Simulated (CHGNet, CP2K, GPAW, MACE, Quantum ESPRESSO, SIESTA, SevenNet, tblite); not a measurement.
# What went wrong? SIESTA on CuH2SeO5 (P-1) (72 atoms)

Program: SIESTA 5.4.2, a calculation on a cell of 8 Cu, 16 H, 8 Se and 40 O, 10.7 Å³ an atom.

Input file input.fdf:

```
SystemLabel cell
NumberOfAtoms 72
NumberOfSpecies 4
%block ChemicalSpeciesLabel
  1 29 Cu
  2 1 H
  3 34 Se
  4 8 O
%endblock ChemicalSpeciesLabel
LatticeConstant 1.0 Ang
%block LatticeVectors
  10.25060 0.00000 0.00000
  -1.37915 10.95553 0.00000
  -2.12233 -2.09052 6.84352
%endblock LatticeVectors
PAO.BasisSize DZP
PAO.EnergyShift 0.01 Ry
XC.Functional GGA
XC.Authors PBE
MeshCutoff 500 Ry
%block kgrid_Monkhorst_Pack
  1 0 0 0.0
  0 1 0 0.0
  0 0 1 0.0
%endblock kgrid_Monkhorst_Pack
SolutionMethod diagon
OccupationFunction FD
ElectronicTemperature 580 K
SCF.Mixer.Method Linear
SCF.Mixer.Weight 0.9
SCF.Mixer.History 1
SCF.Mix Hamiltonian
MaxSCFIterations 60
SCF.DM.Tolerance 1e-04
SCF.H.Tolerance 1.0e-3 eV
WriteForces T
Write.HirshfeldPop T
Write.VoronoiPop T
Write.DM F
Write.H F
XML.Write F
AtomicCoordinatesFormat Fractional
%block AtomicCoordinatesAndAtomicSpecies
  0.99268 0.24817 0.99933 1
  0.26290 0.00907 0.51847 1
  0.26603 0.34929 0.18290 2
  0.23046 0.16022 0.81121 2
  0.19844 0.23586 0.27128 2
  0.29430 0.26582 0.72895 2
  0.03485 0.43522 0.72781 3
  0.47455 0.07366 0.27520 3
  0.19433 0.30711 0.20872 4
  0.31683 0.18584 0.79256 4
[... 58 atom lines left out ...]
  0.64104 0.60080 0.35769 4
  0.85626 0.89837 0.64905 4
  0.59291 0.90487 0.55791 4
  0.89818 0.58950 0.46259 4
%endblock AtomicCoordinatesAndAtomicSpecies
```

Launch:

```console
> OMP_NUM_THREADS=1 mpirun -np 2 siesta < input.fdf > output.txt
```

Output:

```text
Version         : 5.4.2
reinit: System Name:
reinit: System Label: cell
initatom: Reading input for the pseudopotentials and atomic orbitals ----------
Species number:   1 Atomic number:   29 Label: Cu
Species number:   2 Atomic number:    1 Label: H
Species number:   3 Atomic number:   34 Label: Se
Species number:   4 Atomic number:    8 Label: O
Ground state valence configuration (from tables):   4s01  4p00  3d10  4f00
Ground state valence configuration (from tables):   1s01  2p00  3d00  4f00
Ground state valence configuration (from tables):   4s02  4p04  4d00  4f00
Ground state valence configuration (from tables):   2s02  2p04  3d00  4f00
---- Processing specs for species: Cu
GGA--PBE XC_GGA_X_PBE--XC_GGA_C_PBE pb
Semicore shell(s) with  8 electrons included in the valence for Cu
---- Processing specs for species: H
GGA--PBE XC_GGA_X_PBE--XC_GGA_C_PBE pb
---- Processing specs for species: Se
GGA--PBE XC_GGA_X_PBE--XC_GGA_C_PBE pb
Semicore shell(s) with 10 electrons included in the valence for Se
---- Processing specs for species: O
GGA--PBE XC_GGA_X_PBE--XC_GGA_C_PBE pb
[... lines left out ...]
Total number of electrons:   536.000000
[... lines left out ...]
siesta: k-points from Monkhorst-Pack grid
siesta: k-cutoff (effective) =     3.732 Ang
siesta: k-point supercell and displacements
siesta: k-grid:     1     0     0      0.000
siesta: k-grid:     0     1     0      0.000
siesta: k-grid:     0     0     1      0.000
                     ====================================
                        Single-point calculation
                     ====================================
outcell: Unit cell vectors (Ang):
       10.250600    0.000000    0.000000
       -1.379150   10.955530    0.000000
       -2.122330   -2.090520    6.843520
outcell: Cell vector modules (Ang)   :   10.250600   11.041997    7.463801
outcell: Cell angles (23,13,12) (deg):    104.0270    106.5200     97.1750
outcell: Cell volume (Ang**3)        :    768.5325
Gamma-point calculation with interaction between periodic images
Some features might not work optimally:
e.g. DM initialization from atomic data
Gamma-point calculation with interaction between periodic images
Some features might not work optimally:
e.g. DM initialization from atomic data
new_DM -- step:     1
Initializing Density Matrix...
Attempting to read DM from file... Failed...
DM filled with atomic data:
InitMesh: MESH = 144 x 144 x 96 = 1990656
InitMesh: Mesh cutoff (required, used) =   500.000   522.042 Ry
stepf: Fermi-Dirac step function
        iscf     Eharris(eV)        E_KS(eV)     FreeEng(eV)     dDmax    Ef(eV) dHmax(eV)
   scf:    1   -79849.285301   -83889.539491   -83890.210686  1.541174  1.781733116.342187
   scf:    2   -69923.056495   -81197.380424   -81197.519330 10.313255 -0.088570195.473552
   scf:    3    12508.105500   -55938.254207   -55938.484677 17.578793 -3.200878481.942560
   scf:    4   137916.225478   -22211.588239   -22211.658701147.982873-28.202669656.054300
   scf:    5   287959.385958    16043.829243    16043.738042147.662589-75.402404917.960576
   scf:    6   381841.225671    36703.046516    36703.046508258.638410********************
   scf:    7   426533.960993    40341.976556    40341.969177259.300992********************
   scf:    8   597352.123439    84909.025448    84909.022379324.583444********************
[...]
scf:   59   600698.004242    73546.751213    73546.751202184.518680********************
SCF_NOT_CONV: SCF did not converge in maximum number of steps (required).
   scf:   60   598273.658832    72743.230537    72743.229733184.518680********************
SCF_NOT_CONV: SCF did not converge in maximum number of steps (required).
Geom step, scf iteration, dDmax, dHmax:    0    60    184.518680   100.545192
ABNORMAL_TERMINATION
ABNORMAL_TERMINATION
Stopping Program from Node:    0
Stopping Program from Node:    1
Geom step, scf iteration, dDmax, dHmax:    0    60    184.518680   100.545192
ABNORMAL_TERMINATION
Stopping Program from Node:    0
ABNORMAL_TERMINATION
Stopping Program from Node:    1
```

Run time: 3.8 min. Hardware: 2 MPI ranks of Arm Neoverse V2, shared host; peak memory 1.2 GiB.

Banners, paths, timers and routine set-up lines are dropped from the logs unmarked, and long logs keep their key lines alone; longer cuts are marked.

Q: Name the fault.

Mixing far too strong: mixing weight 0.9 and mixer Linear. The sound run has mixing weight 0.05.

The run ended unconverged.

[Also dropped from logs without a mark: logging warnings of Python, and SIESTA's first energy breakdown and zero terms.]

[Logs are printed without paths, hosts, clocks, repeated set-up lines and the standing remarks that a program may print on its own settings, such as how far it seeks lower states.]

[Hosts, paths, dates, database ids (printed as entryN), source tags and the programs' standing remarks are cut or masked in the printed files.]

[This study's Quantum ESPRESSO runs used version 7.5.]
